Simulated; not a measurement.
# Random alloy of the polar orthorhombic (Pca2_1) HfO2-TiO2 line, x = 0.125 (96 atoms): geometry optimisation, part 2 of 4

Wanted: the relaxed structure of random alloy of the polar orthorhombic (Pca2_1) HfO2-TiO2 line, x = 0.125 (96 atoms) and its electronic structure.

Kohn-Sham DFT, PBE, PAW (set soft_2), plane waves.

The cell: 28 Hf, 64 O and 4 Ti. The host structure and its lattice constant were typed by rule, without a check against the phase diagram. No spin–orbit coupling is included.

So far. Step 2 (Single point at the start): Neighbours are counted within 2.82 Å (O-Hf), 2.68 Å (O-Ti).

## Step 3: Cell and atoms relaxed

The cell is relaxed with the atoms, since the starting lattice needn't suit this functional.

File input.yaml:

```yaml
crystal:
  lattice:
    - [10.47413, 0.0, 0.0]
    - [0.0, 10.03688, 0.0]
    - [0.0, 0.0, 10.0965]
  atoms:
    [... the 96 atom lines of step 2 ...]
kpoints:
  mp_grid: { grid: [2, 2, 2] }
hamiltonian:
  xc: pbe
scf:
  occupations: { method: fermi_dirac, width: 0.025 }
output:
  forces: true
relax:
  f_tol: 0.04
  max_steps: 150
  cell: {}
```

The run is started by

```bash
$ dft run input.yaml --threads 6 --pin off --max-ram 76800MiB --backend cuda --events-out ev --progress --plain --runs-dir out
```

Numbers of over 12 decimals in the logs are rounded to 6 here.

Output:

```text
[...]
GPU FFT provider: cuFFT
GPU libraries: cuBLAS 13.8.2, cuFFT 12.4.0, cuSOLVER 12.3.4
Crystal: 96 atoms, lattice volume = 1061.421 Å³
Basis set: ecut = 420 eV, 20791 PW (Γ), exchange–correlation on 144×144×144 points (8 copies of the dense FFT grid, shifted against one another)
Bands: 696, of which v1, the nominal top of the filled ones, is band 580 counted from 1 (579 counted from 0)
Symmetry: 1 space group operations
[...]
k-points: 8
[...]
GPU buffer pool allocated for 373248 grid points (all kernels)
[...]
SCF iter   1: F=—  HF=-486674.752417 eV  |F-HF|=—  |Δ(HF+E_count)|=         —  Δρ=5.61e-3  dr2=6.03e-1  ethr=1.77e-3  ⟨swp⟩=5.0  Hψ=16486  notcnv=0  defer=480
[...]
SCF iter  11: F=-486674.667105 eV  HF=-486674.667105 eV  |F-HF|=3.46e-8  |Δ(HF+E_count)|=   8.57e-8  Δρ=2.49e-6  dr2=7.25e-8  ethr=8.62e-12  ⟨swp⟩=4.1  Hψ=16583  notcnv=0
SCF 1 converged in 11 iterations: F = -486674.667105 eV  dr2 = 7.25e-8
[...]
relax step   1: F+E_penalty+E_count = -486674.66710530 eV  Δ(F+E_penalty+E_count) = +0.000e0 eV  max|allowed force component| = 1.677e0 eV/Å  Δτ_max = 0.0000 Å  P = +4.505 GPa  Ω = 1061.421 Å³  (11 SCF iters, dr2 threshold 1.00e-7 eV, accepted)
[... from here on, the SCF cycles and remarks between the steps are left out ...]
relax step   2: F+E_penalty+E_count = -486676.63604507 eV  Δ(F+E_penalty+E_count) = -1.969e0 eV  max|allowed force component| = 6.937e-1 eV/Å  Δτ_max = 0.1319 Å  P = -1.637 GPa  Ω = 1082.630 Å³  energy of the carried Pulay correction = -1.055e-1 eV  (9 SCF iters, dr2 threshold 9.60e-6 eV, accepted)
relax step   3: F+E_penalty+E_count = -486677.38665449 eV  Δ(F+E_penalty+E_count) = -7.506e-1 eV  max|allowed force component| = 4.947e-1 eV/Å  Δτ_max = 0.2000 Å  P = +0.464 GPa  Ω = 1077.482 Å³  energy of the carried Pulay correction = -8.008e-2 eV  (9 SCF iters, dr2 threshold 9.60e-6 eV, accepted)
relax step   4: F+E_penalty+E_count = -486677.52251966 eV  Δ(F+E_penalty+E_count) = -1.359e-1 eV  max|allowed force component| = 4.640e-1 eV/Å  Δτ_max = 0.2000 Å  P = -0.085 GPa  Ω = 1084.224 Å³  energy of the carried Pulay correction = -1.133e-1 eV  (8 SCF iters, dr2 threshold 9.60e-6 eV, accepted)
relax step   5: F+E_penalty+E_count = -486677.59238076 eV  Δ(F+E_penalty+E_count) = -6.986e-2 eV  max|allowed force component| = 2.774e-1 eV/Å  Δτ_max = 0.1008 Å  P = +0.184 GPa  Ω = 1088.021 Å³  energy of the carried Pulay correction = -1.320e-1 eV  (8 SCF iters, dr2 threshold 9.60e-6 eV, accepted)
relax step   6: F+E_penalty+E_count = -486677.60549932 eV  Δ(F+E_penalty+E_count) = -1.312e-2 eV  max|allowed force component| = 1.793e-1 eV/Å  Δτ_max = 0.0409 Å  P = +0.035 GPa  Ω = 1089.855 Å³  energy of the carried Pulay correction = -1.410e-1 eV  (7 SCF iters, dr2 threshold 4.81e-6 eV, accepted)
relax step   7: F+E_penalty+E_count = -486677.58854500 eV  Δ(F+E_penalty+E_count) = +1.695e-2 eV  max|allowed force component| = 1.600e-1 eV/Å  Δτ_max = 0.2000 Å  P = -0.124 GPa  Ω = 1097.918 Å³  energy of the carried Pulay correction = -1.803e-1 eV  (9 SCF iters, dr2 threshold 2.01e-6 eV, accepted)
relax step   8: F+E_penalty+E_count = -486677.59986933 eV  Δ(F+E_penalty+E_count) = -1.132e-2 eV  max|allowed force component| = 7.363e-2 eV/Å  Δτ_max = 0.0414 Å  P = -0.016 GPa  Ω = 1098.575 Å³  energy of the carried Pulay correction = -1.834e-1 eV  (7 SCF iters, dr2 threshold 1.60e-6 eV, accepted)
relax step   9: F+E_penalty+E_count = -486677.61906962 eV  Δ(F+E_penalty+E_count) = -1.920e-2 eV  max|allowed force component| = 6.533e-2 eV/Å  Δτ_max = 0.1031 Å  P = -0.009 GPa  Ω = 1098.233 Å³  energy of the carried Pulay correction = -1.818e-1 eV  (9 SCF iters, dr2 threshold 3.39e-7 eV, accepted)
relax step  10: F+E_penalty+E_count = -486677.62065425 eV  Δ(F+E_penalty+E_count) = -1.585e-3 eV  max|allowed force component| = 9.721e-2 eV/Å  Δτ_max = 0.0520 Å  P = +0.030 GPa  Ω = 1097.899 Å³  energy of the carried Pulay correction = -1.802e-1 eV  (8 SCF iters, dr2 threshold 2.67e-7 eV, rejected (line search))
relax step  11: F+E_penalty+E_count = -486677.62175030 eV  Δ(F+E_penalty+E_count) = -2.681e-3 eV  max|allowed force component| = 2.162e-2 eV/Å  Δτ_max = 0.0260 Å  P = +0.000 GPa  Ω = 1098.220 Å³  energy of the carried Pulay correction = -1.817e-1 eV  (11 SCF iters, accepted)
relax step  12: F+E_penalty+E_count = -486677.85908426 eV  Δ(F+E_penalty+E_count) = -2.373e-1 eV  max|allowed force component| = 1.951e-2 eV/Å  Δτ_max = 0.0000 Å  P = +0.346 GPa  Ω = 1098.220 Å³  stress off target by 5.78e-1 GPa  SCF on the basis re-selected at this cell (its energy is not comparable with the rows above)  (9 SCF iters)
relax step  13: F+E_penalty+E_count = -486677.81557843 eV  Δ(F+E_penalty+E_count) = +4.351e-2 eV  max|allowed force component| = 1.281e-1 eV/Å  Δτ_max = 0.0975 Å  P = -0.489 GPa  Ω = 1104.742 Å³  energy of the carried Pulay correction = -3.189e-2 eV  (8 SCF iters, dr2 threshold 8.35e-7 eV, rejected (line search))
relax step  14: F+E_penalty+E_count = -486677.85046651 eV  Δ(F+E_penalty+E_count) = +8.618e-3 eV  max|allowed force component| = 4.114e-2 eV/Å  Δτ_max = 0.0413 Å  P = +0.013 GPa  Ω = 1101.615 Å³  energy of the carried Pulay correction = -1.648e-2 eV  (12 SCF iters, accepted)
relax step  15: F+E_penalty+E_count = -486677.84967966 eV  Δ(F+E_penalty+E_count) = +7.869e-4 eV  max|allowed force component| = 1.020e-2 eV/Å  Δτ_max = 0.0147 Å  P = -0.008 GPa  Ω = 1102.045 Å³  energy of the carried Pulay correction = -1.858e-2 eV  (8 SCF iters, dr2 threshold 1.06e-7 eV, accepted)
relax step  16: F+E_penalty+E_count = -486677.87019318 eV  Δ(F+E_penalty+E_count) = -2.051e-2 eV  max|allowed force component| = 1.017e-2 eV/Å  Δτ_max = 0.0000 Å  P = +0.004 GPa  Ω = 1102.045 Å³  stress off target by 4.53e-2 GPa  SCF on the basis re-selected at this cell (its energy is not comparable with the rows above)  (6 SCF iters)
[...]
SCF converged after 6 iterations
Free energy (F): -486677.870193 eV
[...]
Internal energy: -486677.870193 eV  (E = F + TS)
E sigma→0 (E₀):  -486677.870193 eV
Fermi energy:    14.935573 eV
[...]
--- Forces (eV/Å), atoms counted from 1 ---
  atom   1  Hf    -0.00060598     0.00334406     0.00041746
  atom   2  Hf     0.00004237    -0.00610230    -0.00020420
  atom   3  Hf     0.00162521    -0.00340914     0.00390775
  atom   4  Hf     0.00386493     0.00271430    -0.00016014
  atom   5  O      0.00310277    -0.00291744     0.00079593
  atom   6  O     -0.00026582    -0.00154609    -0.00317342
  atom   7  O      0.00114578     0.00144459     0.00172016
  atom   8  O     -0.00367164    -0.00269858     0.00220943
  atom   9  O      0.00144830     0.00125383    -0.00102176
  atom  10  O      0.00070628     0.00087674    -0.00299535
  atom  11  O     -0.00156603     0.00152840     0.00009983
  atom  12  O      0.00195890    -0.00017484    -0.00129681
  atom  13  Hf     0.00438158    -0.00433785    -0.00057653
  atom  14  Hf    -0.00313996    -0.00001185     0.00015831
[...]
atom  95  O     -0.00018165    -0.00096826    -0.00121624
  atom  96  O      0.00005083     0.00143885     0.00301590
  max |Σ_I F_I| component: 2.29e-5 eV/Å
--- Stress (GPa, compression-positive) ---
        0.023656      -0.001181      -0.028454
       -0.001181      -0.017856       0.005551
       -0.028453       0.005551       0.007006
  P = ⅓ Tr σ = 0.0043 GPa (0.043 kbar)
--- Band table (eV; the first three rows and the last of 8) ---
[...]
--- Relaxed structure (14 steps of the walk, 12 accepted, 2 SCFs on fresh bases) ---
  F+E_penalty+E_count = -486677.87019318 eV   max|allowed force component| = 1.017e-2 eV/Å   (the final SCF, on the basis selected at the relaxed cell)
  cell:  # Å, volume = 1102.0446 Å³
    - [10.747755, 0.00855308, -0.145044]
    - [0.00819602, 10.084261, 0.051323]
    - [-0.139815, 0.051628, 10.170199]
  atoms:
    - { symbol: Hf, position: [0.00821705, 0.135343, 0.124153] }
    - { symbol: Hf, position: [0.480183, 0.365541, 0.379537] }
    - { symbol: Hf, position: [0.258648, 0.371083, 0.127769] }
    - { symbol: Hf, position: [0.231858, 0.134112, 0.376869] }
[...]
- { symbol: O, position: [0.892786, 0.738554, 0.754346] }
```

Elapsed: 63 s, on 1 × NVIDIA H100 80GB HBM3 with 6 threads of AMD EPYC 7R13 (Zen 3), shared host; peak memory 1.6 GiB.

That memory is the host's; the program planned up to 18.5 GiB on the GPU.

The program notes that the band table was not solved further than the SCF left it.

The steps of the relaxation:

```
step  energy less that of the first step (eV)  largest force component (eV/Å)  pressure (GPa)  volume (Å³)
   1                                   0.0000                          1.6773            4.51      1061.42
   2                                  -1.9689                          0.6937           -1.64      1082.63
   3                                  -2.7195                          0.4947            0.46      1077.48
   4                                  -2.8554                          0.4640           -0.08      1084.22
   5                                  -2.9253                          0.2774            0.18      1088.02
   6                                  -2.9384                          0.1793            0.04      1089.86
   7                                  -2.9214                          0.1600           -0.12      1097.92
   8                                  -2.9328                          0.0736           -0.02      1098.57
   9                                  -2.9520                          0.0653           -0.01      1098.23
  10                                  -2.9535                          0.0972            0.03      1097.90
  11                                  -2.9546                          0.0216            0.00      1098.22
 12*                                  -3.1920                          0.0195            0.35      1098.22
  13                                  -3.1485                          0.1281           -0.49      1104.74
  14                                  -3.1834                          0.0411            0.01      1101.61
  15                                  -3.1826                          0.0102           -0.01      1102.04
 16*                                  -3.2031                          0.0102            0.00      1102.04
```

Relaxation steps marked * repeat the geometry before them on a plane-wave basis chosen anew for their cell, so energy and pressure can jump there. Relaxation steps 10, 13 were tried and not accepted.

```
     cell as run  before   after  change
           a (Å)  10.474  10.749  +2.6 %
           b (Å)  10.037  10.084  +0.5 %
           c (Å)  10.097  10.171  +0.7 %
           α (°)   90.00   89.42  -0.6 %
           β (°)   90.00   91.56  +1.7 %
           γ (°)   90.00   89.91  -0.1 %
volume (Å³/atom)   11.06   11.48  +3.8 %
```

The atoms that moved most (Å, as changes of fractional coordinates times the final cell):

```
atom      dx      dy      dz  length
 O72   0.582   0.449  -0.138   0.747
 O22   0.524  -0.411  -0.180   0.689
 O70   0.537  -0.334  -0.094   0.639
 O24   0.491   0.348  -0.092   0.609
 O34   0.232  -0.079  -0.323   0.405
 O47  -0.192  -0.180  -0.296   0.396
 O35  -0.214  -0.164  -0.253   0.370
 O46   0.227  -0.081  -0.274   0.365
```

The relaxation changed the energy by -33.4 meV/atom, and atoms moved by 0.20 Å r.m.s., 0.75 Å at most.

## Step 4: Local order after relaxation

Bonds before and after, by the cutoffs listed below:

```
pair  bonds before  bonds after  mean before (Å)  mean after (Å)  spread before (Å)  spread after (Å)
O-Hf           196          192            2.144           2.166              0.083             0.111
O-Ti            28           24            2.144           2.025              0.076             0.152
```

Density 9.36 g/cm³, 11.48 Å³ an atom.

Pair distribution functions g(r), in bins of 0.2 Å:

```
r (Å)  total   O-O  O-Hf  O-Ti  Hf-Hf  Hf-Ti  Ti-Ti
 1.80   0.16  0.00  0.00  2.95   0.00   0.00   0.00
 2.00   1.66  0.00  3.48  5.57   0.00   0.00   0.00
 2.20   2.16  0.00  5.41  1.07   0.00   0.00   0.00
 2.40   0.54  0.14  1.14  0.60   0.00   0.00   0.00
 2.60   1.07  2.34  0.08  0.00   0.00   0.00   0.00
 2.80   1.58  3.39  0.12  0.43   0.00   0.00   0.00
 3.00   0.87  1.79  0.16  0.19   0.00   0.00   0.00
 3.20   0.53  0.71  0.42  0.68   0.00   0.36   0.00
 3.40   0.79  0.69  0.31  0.15   3.22   3.42   0.00
 3.60   1.20  0.93  0.65  0.53   4.25   6.02   0.00
 3.80   0.90  0.38  0.76  1.64   3.29   2.45   3.65
 4.00   1.17  0.88  1.49  1.51   1.19   0.24   0.00
 4.20   1.29  1.24  1.66  1.06   0.19   1.12   0.00
 4.40   1.19  0.46  2.21  2.12   0.00   0.00   0.00
 4.60   0.72  0.66  0.87  1.61   0.00   0.00   0.00
 4.80   0.82  0.92  0.95  0.44   0.14   0.16   0.00
 5.00   0.93  1.18  0.66  0.21   1.29   0.95   2.21
 5.20   1.02  1.40  0.69  0.69   0.79   1.16   2.04
 5.40   1.19  1.54  0.92  1.06   0.89   0.53   0.00
 5.60   0.93  0.82  1.23  1.58   0.00   0.13   0.00
 5.80   1.01  1.26  1.00  0.82   0.07   0.11   0.00
 6.00   0.86  0.84  0.66  0.81   1.66   1.74   3.07
 6.20   1.08  0.96  0.76  1.06   2.65   2.96   0.00
 6.40   1.09  1.00  0.99  0.54   2.20   1.73   2.68
 6.60   1.00  0.78  1.28  1.25   0.82   0.45   2.52
 6.80   0.73  0.57  0.90  1.08   0.65   0.59   1.18
 7.00   0.92  0.89  1.04  0.95   0.59   0.64   1.11
 7.20   1.18  1.17  1.20  1.02   1.12   1.58   0.00
```

Bonds by pair of elements; cutoffs follow the first minimum of g(r), held within bounds set by covalent radii, and pairs that aren't listed don't count as bonded:

```
pair A-B  cutoff (Å)  bonds  mean length (Å)  spread (Å)  shortest (Å)  B about A  A about B
    O-Hf        2.82    192             2.17       0.111          1.99          3       6.86
    O-Ti        2.64     24             2.02       0.152          1.84      0.375          6
```

How many atoms have how many bonded neighbours:

```
element  mean   3   4  6   7
     Hf  6.86   0   0  4  24
      O  3.38  40  24  0   0
     Ti     6   0   0  4   0
```

Bond angles, per cent of each kind in bins of 5°:

```
angle (°)  O-Hf-O  Hf-O-Hf  O-Ti-O  Hf-O-Ti
    65–70     3.0      0.0     0.0      0.0
    70–75    18.3      0.0    15.0      0.0
    75–80    12.9      0.0    10.0      0.0
    80–85     9.9      0.0     8.3      0.0
    85–90     8.2      0.0    10.0      0.0
    90–95     4.1      0.5    10.0      0.0
   95–100     1.4      9.6     6.7     11.1
  100–105     1.9     16.3     8.3      9.3
  105–110     2.8     23.9     6.7     22.2
  110–115     5.1     11.5     1.7      5.6
  115–120     6.0      4.8     3.3     11.1
  120–125     3.7     13.9     0.0     14.8
  125–130     2.5     13.9     0.0     14.8
  130–135     3.0      5.7     0.0      5.6
  135–140     1.4      0.0     1.7      5.6
  140–145     1.9      0.0     1.7      0.0
  145–150     2.5      0.0     3.3      0.0
  150–155     1.8      0.0     0.0      0.0
  155–160     2.3      0.0     0.0      0.0
  160–165     5.1      0.0     1.7      0.0
  165–170     1.8      0.0     5.0      0.0
  170–175     0.2      0.0     6.7      0.0
```

Bond angles (no mean is given where the spread exceeds 20°):

```
  angle  count  mean (°)  spread (°)
 O-Hf-O    564         -           -
Hf-O-Hf    209       113        10.8
 O-Ti-O     60         -           -
Hf-O-Ti     54       115        12.2
Ti-O-Ti      1       122           0
```

Bond length by coordination (bonds to H left out):

```
element  coordination  atoms  mean bond length (Å)
     Hf             6      4                  2.11
     Hf             7     24                  2.17
      O             3     40                  2.10
      O             4     24                  2.22
```

First main peaks of g(r), for some of the pairs, lie near 2.77 Å (O-O), 2.12 Å (O-Hf), 1.95 Å (O-Ti), 3.50 Å (Hf-Hf) and 3.62 Å (Hf-Ti). With the cutoffs above, 86 % of Hf atoms have 7, 62 % of O atoms have 3 and all Ti atoms have 6 bonded neighbours.

[end of part 2 of 4]

[Logs are printed without paths, hosts, clocks, repeated set-up lines and the standing remarks that a program may print on its own settings, such as how far it seeks lower states.]

[Hosts, paths, dates, database ids (printed as entryN), source tags and the programs' standing remarks are cut or masked in the printed files.]
